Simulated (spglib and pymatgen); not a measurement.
## Yb3Ag2 in P4/mbm

Space group P4/mbm (No. 127); a = b = 8.2091 Å, c = 4.1579 Å, α = β = γ = 90.00°

| atom | site | symmetry | x | y | z |
|---|---|---|---|---|---|
| Yb | 4h | m.2m | 0.1621 | 0.3379 | 0.5000 |
| Yb | 2a | 4/m.. | 0.0000 | 0.0000 | 0.0000 |
| Ag | 4g | m.2m | 0.3707 | 0.1293 | 0.0000 |

**Question.** Expand the sites to the full conventional cell.

**Answer.** 10 atoms, in fractional coordinates:

```
atom       x       y       z
----  ------  ------  ------
Yb    0.1621  0.3379  0.5000
Yb    0.3379  0.8379  0.5000
Yb    0.6621  0.1621  0.5000
Yb    0.8379  0.6621  0.5000
Yb    0.0000  0.0000  0.0000
Yb    0.5000  0.5000  0.0000
Ag    0.1293  0.6293  0.0000
Ag    0.3707  0.1293  0.0000
Ag    0.6293  0.8707  0.0000
Ag    0.8707  0.3707  0.0000
```

Coordinates from mp-571608 of the Materials Project (computed, not measured). By spglib and pymatgen, symprec 0.01 Å.
